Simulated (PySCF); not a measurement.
Gas-phase reaction: BCl + 2 CCl₃ → BCl₃ + 2 CCl₂

Method: PySCF energies plus ideal-gas RRHO corrections (1 bar). 'Table' is the NASA 1993 thermochemical table (part measured, part estimated). After a fit of one offset per element over all species, the range-separated, M06-2X, PBE0/def2-QZVP and CCSD(T)/def2-TZVPP enthalpies, where run, lie to one side of the table for BCl (+35 kJ/mol): a fault of the table's entry, another state or a shared error of the levels is possible; this was not checked at source. † marks an energy on the PBE0/def2-TZVP geometry and frequencies; other levels use their own. CCSD(T) freezes the core. 6-31G* has spherical d functions here. Open shells (unrestricted): CCl₃ (multiplicity 2); the rest are closed-shell singlets. B3LYP is the form with VWN-RPA correlation. For this reaction the table lies outside the span of B3LYP, CCSD(T), M06-2X, MP2, PBE0, r2SCAN, ωB97M-V, ωB97X-V in their largest bases here; which side is off was not settled. CCSD(T) isn't extrapolated to the basis-set limit. The table's entry may be an old estimate for BCl, CCl₃, CCl₂ (not checked at source). Warning, large T1 diagnostic: CCl₂ (CCSD(T)/def2-SVP†, CCSD(T)/def2-TZVPP†).

```json
[
 {"level": "table", "ΔH°(298 K), kJ": "-226.4"},
 {"level": "B3LYP/6-31G*", "ΔH°(298 K), kJ": "-270.7"},
 {"level": "CCSD(T)/def2-SVP†", "ΔH°(298 K), kJ": "?"},
 {"level": "CCSD(T)/def2-TZVPP†", "ΔH°(298 K), kJ": "?"},
 {"level": "PBE/def2-SVP", "ΔH°(298 K), kJ": "-282.1"},
 {"level": "PBE0/def2-QZVP†", "ΔH°(298 K), kJ": "-248.4"},
 {"level": "PBE0/def2-SVP†", "ΔH°(298 K), kJ": "?"},
 {"level": "r2SCAN/def2-TZVP†", "ΔH°(298 K), kJ": "?"},
 {"level": "LDA/def2-TZVP†", "ΔH°(298 K), kJ": "-262.6"}
]
```

### Question
Fill in the missing entries.

### Answer

- CCSD(T)/def2-SVP†, ΔH°(298 K), kJ: -275.4
- CCSD(T)/def2-TZVPP†, ΔH°(298 K), kJ: -273.6
- PBE0/def2-SVP†, ΔH°(298 K), kJ: -260.7
- r2SCAN/def2-TZVP†, ΔH°(298 K), kJ: -261.0
